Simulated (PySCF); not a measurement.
Gas-phase reaction: AlHCl2 = Al + H + 2 Cl

Method: PySCF energies plus ideal-gas RRHO corrections (1 bar). † marks an energy on the PBE0/def2-TZVP geometry and frequencies; other levels use their own. Open shells (unrestricted): Al (multiplicity 2), H (multiplicity 2), Cl (multiplicity 2); the rest are closed-shell singlets. Spin-orbit splitting is ignored; it lowers the true energy and changes the entropy of Al, Cl. AlHCl2: computed as isolated molecules; such fragments, hydroxides, amides, oligomers or adducts are transient or little studied in the gas.

PBE0/def2-TZVP gives ΔH°(298 K) = 1134 kJ.

**Question.** What do PBE/def2-SVP, M06-2X/def2-TZVP†, PBE/def2-TZVP† give?

**Answer.** PBE/def2-SVP: 1142 kJ; M06-2X/def2-TZVP†: 1157 kJ; PBE/def2-TZVP†: 1137 kJ. For scale, ΔH°(298 K) is 1134 kJ at this level, 1163 kJ at ωB97M-V/def2-TZVP†, and runs from 884 to 1459 kJ over the 20 levels computed († marks an energy on the PBE0/def2-TZVP geometry).
